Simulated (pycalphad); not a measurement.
## Effect of Cu content in Al-Cu-Cr-Mg

Source of the numbers: pycalphad with the COST 507 light-alloy database (1999); pressure 1 atm. These are 1990s assessments: newer ones move some temperatures and phases. The system is extrapolated from its subsystems; higher-order compounds may be missing. Phase fractions are per mole of atoms.

Question: One of these alloys has its liquidus at 1047 K, its solidus at 781 K, and holds FCC_A1 0.86, SPHASE 0.08, AL13CR2 0.04, TAU 0.02 at 550 K. Which?
(A) Al-2.668Cu-0.9683Cr-4.73Mg (wt.%)
(B) Al-5.256Cu-0.9536Cr-4.659Mg (wt.%)
(C) Al-0.6807Cu-0.9795Cr-4.785Mg (wt.%)

Answer: B, Al-5.256Cu-0.9536Cr-4.659Mg (wt.%). The others: Al-0.6807Cu-0.9795Cr-4.785Mg (wt.%), liquidus 1039, solidus 833; Al-2.668Cu-0.9683Cr-4.73Mg (wt.%), liquidus 1042, solidus 788

Database names, with the compositions (at.%) that they take in these runs: AL13CR2: Al 87 Cr 13; SPHASE: Al 50 Cu 25 Mg 25; TAU: Al 49-57 Mg 39 Cu 4-11. FCC_A1 is fcc.
